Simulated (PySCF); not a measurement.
Gas-phase reaction: SnCl4 + Br2 = SnBr2 + 4 Cl

Method: PySCF energies (xtb for GFN2) plus ideal-gas RRHO corrections (1 bar). † marks an energy on the PBE0/def2-TZVP geometry and frequencies; other levels use their own. Open shells (unrestricted): Cl (multiplicity 2, electronic degeneracy 6); the rest are closed-shell singlets. GFN2 has no spin-polarisation term. Spin-orbit splitting is ignored; it lowers the true energy and changes the entropy of Cl. Sn: scalar-relativistic def2 core potential, no spin-orbit coupling. Br: all electrons, no relativistic terms. The harmonic model lacks anharmonicity and excited electronic states, which grow with temperature; levels with a mode under 35 cm⁻¹ are left out. Soft modes under 120 cm⁻¹ make the harmonic entropy rough for SnCl4, SnBr2.

| level | ΔE electronic, kJ | ΔH°(298 K), kJ | ΔS°(298 K), J/K | ΔG°(1600 K), kJ |
|---|---|---|---|---|
| GFN2-xTB | 693 | 690 | 373 | 96 |
| PBE/def2-SVP | 836 | 832 | 385 | 216 |
| PBE0/def2-QZVP† | 829 | 824 | 389 | 203 |
| PBE0/def2-SVP† | 799 | 795 | 389 | 173 |
| PBE0/def2-TZVP | 825 | 820 | 389 | 199 |
| LDA/def2-TZVP† | 1018 | 1013 | 389 | 392 |
| ωB97M-V/def2-TZVP† | 849 | 844 | 389 | 223 |
| ωB97X-V/def2-TZVP† | 845 | 841 | 389 | 219 |
ΔH° is lowest at GFN2-xTB and highest at LDA/def2-TZVP†. No reference value is set beside these.
